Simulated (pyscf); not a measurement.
# Four-centre exchange: Cl–GeH•–Cl (SMILES [Cl][GeH][Cl]) + HCl (SMILES Cl) → Cl–Ge•(Cl)–Cl (SMILES [Cl][Ge]([Cl])[Cl]) + H₂ (SMILES [H][H])

Gas phase, doublet surface, charge 0. Bonds broken: Ge2–H4, H5–Cl6. Bonds formed: Ge2–Cl6, H4–H5. PySCF, gas phase, ωB97X-D3(BJ)/def2-SVP geometries.

Transition state (Å):

```xyz
6

Cl     0.5525    -0.9018     1.7515
Ge    -1.1871    -0.6525     0.4422
Cl    -0.9149    -2.0349    -1.1893
H     -2.5411     0.5005    -0.1956
H     -1.7455     1.1726    -0.6528
Cl    -0.2887     1.4071    -0.7565
```

One imaginary mode, 937i cm⁻¹; descent along it reached the two sides named.

```
bond     change  reactant side (Å)  saddle  product side
-------  ------  -----------------  ------  ------------
Ge2–H4   breaks              1.543   1.889           3.3
H5–Cl6   breaks              1.284   1.479           3.2
Ge2–Cl6   forms                3.6   2.547         2.152
H4–H5     forms                3.6   1.137         0.760
```

Electronic energies relative to the separated reactants (kcal/mol):

```
level                   barrier  reaction energy  reverse barrier
----------------------  -------  ---------------  ---------------
ωB97X-D3(BJ)/def2-TZVP     29.5            -16.7             46.2
PBE/def2-TZVP              20.4            -15.1             35.5
r²SCAN/def2-TZVP           24.3            -15.8             40.2
B3LYP-D3(BJ)/def2-TZVP     25.3            -15.8             41.1
PBE0-D3(BJ)/def2-TZVP      25.4            -14.5             39.9
M06-2X/def2-TZVP           31.3            -17.3             48.5
ωB97M-D3(BJ)/def2-TZVP     31.2            -13.5             44.7
HF/def2-TZVP               54.6            -10.2             64.7
```

With ωB97M-D3(BJ)/def2-TZVP energies and thermal terms (ideal gas, 1 atm, RRHO with modes under 100 cm⁻¹ raised to 100, one conformer, R ln 2 for rigid chiral ones), in kcal/mol:

| T (K) | ΔH‡ | ΔG‡ | ΔH | ΔG |
|---|---|---|---|---|
| 298 | 29.0 | 38.6 | -14.6 | -12.3 |
| 600 | 29.2 | 48.3 | -13.7 | -10.4 |
| 900 | 29.8 | 57.7 | -13.3 | -8.9 |
| 1200 | 30.4 | 66.9 | -13.1 | -7.4 |

One saddle was located; it need not be the lowest between these sides. Elements up to Kr have no core potential and no relativistic terms here.
